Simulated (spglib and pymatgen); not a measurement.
## Cs₂LiTlCl₆: one structure

Space group Fm-3m (No. 225); a = 10.6021 Å, b = 10.6021 Å, c = 10.6021 Å, α = 90.00°, β = 90.00°, γ = 90.00°

```
atom  site  symmetry       x       y       z
----  ----  --------  ------  ------  ------
Cs      8c      -43m  0.2500  0.2500  0.2500
Li      4b      m-3m  0.5000  0.5000  0.5000
Tl      4a      m-3m  0.0000  0.0000  0.0000
Cl     24e      4m.m  0.0000  0.0000  0.2491
```

### Question
With the formal charges Cs +1, Li +1, Tl +3, Cl -1, give the electrostatic site potentials and the Ewald energy per formula unit.

### Answer
Ewald energy -72.18 eV per Cs2LiTlCl6 (-6964 kJ/mol). Potentials: Cs (8c) -7.32 V, Li (4b) -11.97 V, Tl (4a) -21.65 V, Cl (24e) 8.80 V (zero of potential: the cell average). This is the point-charge term alone, without repulsion, polarisation or covalency.

Structure: Materials Project mp-1112999, relaxed with DFT. (spglib and pymatgen; tolerance 0.01 Å.)
